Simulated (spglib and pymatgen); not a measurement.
## CsNdS$_{2}$ in P6₃/mmc

```cif
data_Cs2Nd2S4
_chemical_formula_sum 'Cs2 Nd2 S4'
_space_group_name_H-M_alt 'P63/mmc'
_space_group_IT_number 194
_space_group_name_Hall '-P 6c 2c'
_cell_length_a 4.23006
_cell_length_b 4.23006
_cell_length_c 16.19660
_cell_angle_alpha 90.000
_cell_angle_beta 90.000
_cell_angle_gamma 120.000
loop_
_atom_site_label
_atom_site_type_symbol
_atom_site_symmetry_multiplicity
_atom_site_Wyckoff_symbol
_atom_site_fract_x
_atom_site_fract_y
_atom_site_fract_z
_atom_site_occupancy
Cs1 Cs 2 c 0.33333 0.66667 0.25000 1
Nd1 Nd 2 a 0.00000 0.00000 0.00000 1
S1 S 4 f 0.66667 0.33333 0.09370 1
```

### Question
Describe the stacking of atomic layers parallel to (110) and the surface mesh of an ideal cut.

### Answer
Surface mesh 7.327 Å × 16.197 Å, angle 90.0°, area 118.67 Å². The stacking repeats (up to a lateral shift) every 2.115 Å. Layers (atoms within 0.1 Å grouped), per mesh:

```csv
layer,height (Å),atoms,gap to next (Å)
1,0.00,Cs2 Nd2 S4,2.12
```

Structure: Materials Project mp-1095172, relaxed with DFT. Analysis: spglib and pymatgen, 0.01 Å.
